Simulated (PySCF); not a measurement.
Gas-phase reaction: BCl3.NH3 → BHCl2 + HCl + NH

Method: PySCF energies plus ideal-gas RRHO corrections (1 bar). † marks an energy on the PBE0/def2-TZVP geometry and frequencies; other levels use their own. CCSD(T) freezes the core. 6-31G* has spherical d functions here. Open shells (unrestricted): NH (multiplicity 3); the rest are closed-shell singlets. B3LYP is the form with VWN-RPA correlation. Adducts (BCl3.NH3) have no counterpoise correction, and HF, PBE, BLYP, B3LYP and PBE0 lack dispersion. BCl3.NH3: computed as isolated molecules; such fragments, hydroxides, amides, oligomers or adducts are transient or little studied in the gas. CCSD(T) isn't extrapolated to the basis-set limit.

CCSD(T)/def2-SVP† gives ΔH°(298 K) = 535 kJ.

Question: What do B3LYP/def2-TZVP†, BLYP/def2-TZVP†, HF/6-31G* give?

Answer: B3LYP/def2-TZVP†: 517 kJ; BLYP/def2-TZVP†: 503 kJ; HF/6-31G*: 356 kJ. For scale, ΔH°(298 K) is 535 kJ at this level, 569 kJ at ωB97M-V/def2-TZVP†, and runs from 346 to 702 kJ over the 20 levels computed.
